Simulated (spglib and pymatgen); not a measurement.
This cell was written in a non-standard basis with a shifted origin.

```xyz
10
Lattice="11.9865 11.9865 11.9865 11.9865 5.9933 5.9933 5.9933 0.0000 -5.9933" Properties=species:S:1:pos:R:3 pbc="T T T"
Br    19.1673     7.9374     2.6801
Br    19.1673    10.7346     5.4773
Br    16.3701     7.9374     5.4773
Br    21.9645    13.9307    11.4706
Br    13.1740     5.1402    -0.5160
Br    25.1606    13.9307     8.2745
Rb    16.1707    10.9341     8.4739
Rb    10.1774     4.9408     2.4807
Tl    13.1740     7.9374     5.4773
Y     19.1673    13.9307    11.4706
```

**Question.** What is the symmetry of this crystal? Give space group, standard cell and sites.

**Answer.** Cubic, point group m-3m, Pearson symbol cF40; the primitive cell holds 10 atoms. Sites, in one of the equivalent choices of origin:

Space group Fm-3m (No. 225); a = 11.987 Å, b = 11.987 Å, c = 11.987 Å, α = 90.00°, β = 90.00°, γ = 90.00°

```csv
atom,site,symmetry,x,y,z
Rb,8c,-43m,0.2500,0.2500,0.2500
Y,4a,m-3m,0.0000,0.0000,0.0000
Tl,4b,m-3m,0.5000,0.5000,0.5000
Br,24e,4m.m,0.0000,0.0000,0.2334
```

Structure: Materials Project mp-1114112, relaxed with DFT. Worked out with spglib and pymatgen to 0.01 Å.
